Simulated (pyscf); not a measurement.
A first-order saddle from PySCF, ωB97X-D3(BJ)/def2-SVP:

```xyz
13

Cl     1.7209     2.2963    -0.9399
Si     1.4530     0.3067    -0.6286
Cl     2.5097    -0.2498     1.0257
Cl     2.0576    -0.7093    -2.2857
Si    -0.6525    -1.0641     0.0050
Si    -1.1298    -0.7365     2.2523
H     -1.6100    -1.4307    -1.0596
H      0.4993    -2.0172    -0.1681
H     -0.3677     0.4622     2.6865
H     -0.6707    -1.9219     3.0369
H     -2.5948    -0.5561     2.4079
Cl    -1.7714     1.3072    -0.1337
H     -0.2187     0.5540    -0.4096
```

Surface: singlet, charge 0. Lowest wavenumbers (cm⁻¹): 997i, 34, 52, 94, 123.

Task: What reaction is this the transition state of?

Result: `[SiH3][SiH2][Si]([Cl])([Cl])[Cl]` + `[ClH]` ⇌ `[Cl][SiH]([Cl])[Cl]` + `[SiH3][SiH2][Cl]`, a four-centre exchange read from left to right: Si–Si, Cl–H broken and H–Si, Cl–Si formed. At ωB97M-D3(BJ)/def2-TZVP it lies +39.5 kcal/mol from the left side and +59.9 kcal/mol from the right (each side as separated species at their lowest minima found). At the saddle there is also a short H–Si contact that neither side keeps. This is the saddle that the search found; another between the same sides may lie lower.
